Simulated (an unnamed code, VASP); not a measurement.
# InB2 in two plane-wave programs, part 2 of 2

One calculation is typed for both programs; each brings its own data sets. How far apart do they land? The cell is generated by rule, not measured, and may not be a known phase. The cell is taken from a series of runs on this material, whose earlier steps may have relaxed, scaled, displaced or heated it; both programs get it as it stands.

VASP 6.6.1 and the unnamed code.

So far. Step 3 (VASP: single point, PBEsol, pair 1): The run ends at a pressure of -0.43 GPa, with forces up to 0.81 eV/Å. Step 5 (unnamed code: single point, PBEsol, pair 2): The run ends at a pressure of -0.27 GPa, with forces up to 1.4 eV/Å.

## 6. VASP: single point, PBEsol, pair 2

Level of this step: PBEsol; plane waves and PAW (In_d, B); invented cell (VASP).

The same cell, functional, mesh and smearing now go to VASP, with its own data sets.

Input file INCAR:

```
SYSTEM = InB2
PREC = Accurate
ENCUT = 500
EDIFF = 1E-06
NELM = 120
ISMEAR = 1
SIGMA = 0.2
LREAL = .FALSE.
ALGO = Normal
GGA = PS
NBANDS = 25
LORBIT = 11
LWAVE = .FALSE.
LCHARG = .FALSE.
ISIF = 2
LASPH = .TRUE.
GGA_COMPAT = .FALSE.
KPAR = 2
```

Input file POSCAR:

```
InB2
1.0
    0.0000000000      3.2962511070      3.2962511070
    3.2962511070      0.0000000000      3.2962511070
    3.2962511070      3.2962511070      0.0000000000
In B
2 4
Direct
    0.7500000000      0.7509080125      0.7500000000
    0.5000000000      0.5009080125      0.5000000000
    0.1405822624      0.5890132650      0.1405822624
    0.1250000000      0.1357600522      0.6250000000
    0.6250000000      0.1357600522      0.1250000000
    0.1094177376      0.1201777898      0.1094177376
```

Input file KPOINTS:

```
Automatic mesh
0
Gamma
12 12 12
0 0 0
```

PAW data sets: In_d and B (PBE family, release 64).

On the command line:

```console
$ mpirun -np 2 vasp_std
```

Numbers of over 12 decimals in the logs are rounded to 6 here.

The program printed:

```text
[banner, memory and clock lines left out]
running    2 mpi-ranks, on    1 nodes
[...]
[... a notice as in an earlier step ...]

 LDA part: xc-table for (Slater+PW92), standard interpolation
 POSCAR, INCAR and KPOINTS ok, starting setup
[...]
entering main loop
       N       E                     dE             d eps       ncg     rms          rms(c)
DAV:   1     0.287757662835E+03    0.28776E+03   -0.17826E+04 14001   0.192E+03
DAV:   2     0.496364152133E+00   -0.28726E+03   -0.28144E+03 14254   0.417E+02
DAV:   3    -0.242096191582E+02   -0.24706E+02   -0.24217E+02 17817   0.135E+02
DAV:   4    -0.249880334056E+02   -0.77841E+00   -0.77199E+00 17601   0.226E+01
[...]
DAV:  11    -0.241405122771E+02   -0.15223E-05   -0.94291E-05 22637   0.902E-02    0.100E-02
DAV:  12    -0.241405109443E+02    0.13328E-05   -0.11358E-05 17569   0.224E-02    0.122E-02
DAV:  13    -0.241405110879E+02   -0.14356E-06   -0.42491E-07 10070   0.640E-03
   1 F= -.24140511E+02 E0= -.24141258E+02  d E =0.224002E-02
```

Hardware: 2 MPI ranks of Intel Xeon 6975P-C (Granite Rapids), shared host.

Parts of OUTCAR (step 6):

```text
  Total       -0.2955832     -0.2064446     -0.2955832      0.0000000      0.0000000      0.1989558
  in kB       -6.6114928     -4.6176740     -6.6114928      0.0000000      0.0000000      4.4501675
  external PRESSURE =      -5.9468866 kB  Pullay stress =       0.0000000 kB

 POSITION                                       TOTAL-FORCE (eV/Angst)
 -----------------------------------------------------------------------------------
      4.94737      4.94438      4.94737         0.319435     -0.007161      0.319435
      3.29924      3.29625      3.29924         0.319435      0.007161      0.319435
      2.40493      0.92679      2.40493        -0.661525      1.006329     -0.661525
      2.50766      2.47219      0.85953         0.342091      0.000000      0.342091
      0.85953      2.47219      2.50766         0.342091     -0.000000      0.342091
      0.75680      0.72134      0.75680        -0.661525     -1.006329     -0.661525
 -----------------------------------------------------------------------------------
    total drift:                               -0.000241     -0.000000     -0.000241

  FREE ENERGIE OF THE ION-ELECTRON SYSTEM (eV)
  ---------------------------------------------------
  free  energy   TOTEN  =       -24.1405110879 eV

  energy  without entropy=      -24.1427511110  energy(sigma->0) =      -24.14125776

[... 2 parts as in an earlier step ...]

[... 1 further part left out ...]
[key lines of the parts left out:]
E-fermi :   9.0132
```

The run ends at a pressure of -0.59 GPa, with forces up to 1.4 eV/Å.

## 7. Comparison

The two programs side by side:

```tsv
quantity	unnamed code	VASP	difference
pressure (GPa)	-0.27	-0.59	+0.32
```

Forces (eV/Å; atoms numbered as in POSCAR):

```tsv
atom	unnamed code x, y, z	VASP x, y, z
In1	0.323, -0.007, 0.323	0.319, -0.007, 0.319
In2	0.323, 0.007, 0.323	0.319, 0.007, 0.319
B3	-0.663, 1.006, -0.663	-0.662, 1.006, -0.662
B4	0.340, 0.000, 0.340	0.342, 0.000, 0.342
B5	0.340, 0.000, 0.340	0.342, 0.000, 0.342
B6	-0.663, -1.006, -0.663	-0.662, -1.006, -0.662
```

The forces differ by 2.1 meV/Å r.m.s., which is 0.4 % of the r.m.s. force of 0.508 eV/Å (both taken over all components).

## 8. VASP: single point, PBEsol, pair 3

A single point takes one fixed geometry, so differences don't come from the geometry; what else differs is listed under the comparison.

INCAR is that of step 6.

Input file POSCAR:

```
InB2
1.0
    0.0000000000      3.2962511070      3.2962511070
    3.2962511070      0.0000000000      3.2962511070
    3.2962511070      3.2962511070      0.0000000000
In B
2 4
Direct
    0.7500000000      0.7514268769      0.7500000000
    0.5000000000      0.5014268769      0.5000000000
    0.1494864123      0.5684494165      0.1494864123
    0.1250000000      0.1419086535      0.6250000000
    0.6250000000      0.1419086535      0.1250000000
    0.1005135877      0.1174222411      0.1005135877
```

KPOINTS is that of step 6.

On the command line:

```console
$ mpirun -np 2 vasp_std
```

The program printed:

```text
[... set-up lines as in an earlier step ...]
 entering main loop
       N       E                     dE             d eps       ncg     rms          rms(c)
DAV:   1     0.287908549117E+03    0.28791E+03   -0.17828E+04 14001   0.192E+03
DAV:   2     0.203382057972E+00   -0.28771E+03   -0.28194E+03 14269   0.417E+02
DAV:   3    -0.246048103290E+02   -0.24808E+02   -0.24327E+02 17715   0.136E+02
DAV:   4    -0.254048147922E+02   -0.80000E+00   -0.79358E+00 17548   0.228E+01
[...]
DAV:  10    -0.244497357644E+02    0.19941E-03   -0.78619E-04 22431   0.342E-01    0.797E-02
DAV:  11    -0.244497348722E+02    0.89220E-06   -0.85744E-05 22954   0.844E-02    0.178E-02
DAV:  12    -0.244497342891E+02    0.58310E-06   -0.81364E-06 15064   0.190E-02
   1 F= -.24449734E+02 E0= -.24450521E+02  d E =0.236057E-02
```

Parts of OUTCAR (step 8):

```text
  Total       -0.4376055     -0.1476607     -0.4376055      0.0000000      0.0000000      0.3615539
  in kB       -9.7881930     -3.3028176     -9.7881930      0.0000000      0.0000000      8.0870994
  external PRESSURE =      -7.6264012 kB  Pullay stress =       0.0000000 kB

 POSITION                                       TOTAL-FORCE (eV/Angst)
 -----------------------------------------------------------------------------------
      4.94908      4.94438      4.94908         0.480190     -0.012082      0.480190
      3.30095      3.29625      3.30095         0.480190      0.012082      0.480190
      2.36650      0.98549      2.36650        -0.965579      1.472746     -0.965579
      2.52792      2.47219      0.87980         0.485389      0.000000      0.485389
      0.87980      2.47219      2.52792         0.485389      0.000000      0.485389
      0.71837      0.66264      0.71837        -0.965579     -1.472746     -0.965579
 -----------------------------------------------------------------------------------
    total drift:                               -0.001024     -0.000001     -0.001024

  FREE ENERGIE OF THE ION-ELECTRON SYSTEM (eV)
  ---------------------------------------------------
  free  energy   TOTEN  =       -24.4497342891 eV

  energy  without entropy=      -24.4520948615  energy(sigma->0) =      -24.45052115

[... 2 parts as in an earlier step ...]

[... 1 further part left out ...]
[key lines of the parts left out:]
E-fermi :   8.9675
```

The run ends at a pressure of -0.76 GPa, with forces up to 2.0 eV/Å.

## 9. The unnamed code: single point, PBEsol, pair 3

The same cell, functional, mesh and smearing now go to the unnamed code, which takes its cutoff from its data sets.

The cell is taken from a series of runs on this material, whose earlier steps may have relaxed, scaled, displaced or heated it; both programs get it as it stands.

Input file input.yaml:

```yaml
crystal:
  lattice:
    - [0.0, 3.296251107, 3.296251107]
    - [3.296251107, 0.0, 3.296251107]
    - [3.296251107, 3.296251107, 0.0]
  atoms:
    - { symbol: In, position: [0.75, 0.7514268769, 0.75] }
    - { symbol: In, position: [0.5, 0.5014268769, 0.5] }
    - { symbol: B, position: [0.1494864123, 0.5684494165, 0.1494864123] }
    - { symbol: B, position: [0.125, 0.1419086535, 0.625] }
    - { symbol: B, position: [0.625, 0.1419086535, 0.125] }
    - { symbol: B, position: [0.1005135877, 0.1174222411, 0.1005135877] }
kpoints:
  mp_grid: { grid: [12, 12, 12] }
hamiltonian:
  xc: pbesol
  pseudopotentials: { kind: nc }
scf:
  occupations: { method: methfessel_paxton, width: 0.2 }
output:
  forces: true
  stress: true
  eigenvalues: true
```

On the command line:

```console
$ dft run input.yaml --threads 8 --pin off --max-ram 14336MiB --backend cpu --events-out ev --progress --plain --runs-dir out
```

The program printed:

```text
[...]
Crystal: 6 atoms, lattice volume = 71.629 Å³
Basis set: ecut = 1034.032677 eV, 5329 PW (Γ), exchange–correlation on 100×100×100 points (8 copies of the dense FFT grid, shifted against one another)
Bands: 25, of which v1, the nominal top of the filled ones, is band 19 counted from 1 (18 counted from 0)
Symmetry: 4 space group operations
[...]
k-point 0: bands = [... 15 lower, 8.8643, 9.2790, 9.3636, 9.4867, 11.8109, 11.8862, 13.3870, 13.4106, ... 2 higher]
  k-point 1: bands = [... 15 lower, 9.1485, 9.4332, 9.6812, 10.2493, 11.4095, 11.5112, 12.8035, 13.9405, ... 2 higher]
  k-point 2: bands = [... 15 lower, 9.5033, 9.8169, 9.9667, 10.8890, 10.9446, 11.5754, 12.2903, 14.9625, ... 2 higher]
  k-point 279: bands = [... 15 lower, 6.0290, 12.6974, 12.9997, 13.9548, 14.1352, 14.9626, 15.2618, 15.3347, ... 2 higher]
[key lines of the parts left out:]
SCF converged after 7 iterations
Free energy (F): -3918.045401 eV
Fermi energy:    12.452654 eV
P = ⅓ Tr σ = -0.4578 GPa (-4.578 kbar)
```

Run time: 9.5 s. Hardware: 8 threads of Intel Xeon Platinum 8488C (Sapphire Rapids), shared host; peak memory 1.4 GiB.

The run ends at a pressure of -0.46 GPa, with forces up to 2.0 eV/Å.

## 10. Comparison

Compared:

```tsv
quantity	unnamed code	VASP	difference
pressure (GPa)	-0.46	-0.76	+0.30
```

Forces (eV/Å; atoms numbered as in POSCAR):

```tsv
atom	unnamed code x, y, z	VASP x, y, z
In1	0.486, -0.012, 0.486	0.480, -0.012, 0.480
In2	0.486, 0.012, 0.486	0.480, 0.012, 0.480
B3	-0.968, 1.472, -0.968	-0.966, 1.473, -0.966
B4	0.482, 0.000, 0.482	0.485, 0.000, 0.485
B5	0.482, 0.000, 0.482	0.485, 0.000, 0.485
B6	-0.968, -1.472, -0.968	-0.966, -1.473, -0.966
```

The forces differ by 3.2 meV/Å r.m.s., which is 0.4 % of the r.m.s. force of 0.743 eV/Å (both taken over all components).

## 11. Summary of results

```json
{
 "r.m.s. force difference (single point, PBEsol, pair 1)": "0.41 % of the r.m.s. force",
 "r.m.s. force difference (single point, PBEsol, pair 2)": "0.41 % of the r.m.s. force",
 "r.m.s. force difference (single point, PBEsol, pair 3)": "0.43 % of the r.m.s. force"
}
```

In words: The r.m.s. force difference is 0.43 % of the r.m.s. force (single point, PBEsol, pair 3), within the 3 % picked in this series as the mark of a large difference. 3 further pairs of this series are not shown here. Such differences can come from data sets, numerical settings and the points named under the comparisons, not from the functional's error against experiment.

[Lines on the potential files, build, host, timing and source positions are cut from VASP's logs without a mark.]

[Logs are printed without paths, hosts, clocks, repeated set-up lines and the standing remarks that a program may print on its own settings, such as how far it seeks lower states.]

[Hosts, paths, dates, database ids (printed as entryN), source tags and the programs' standing remarks are cut or masked in the printed files.]

[VASP runs that did not converge can be left out without a line of their own.]
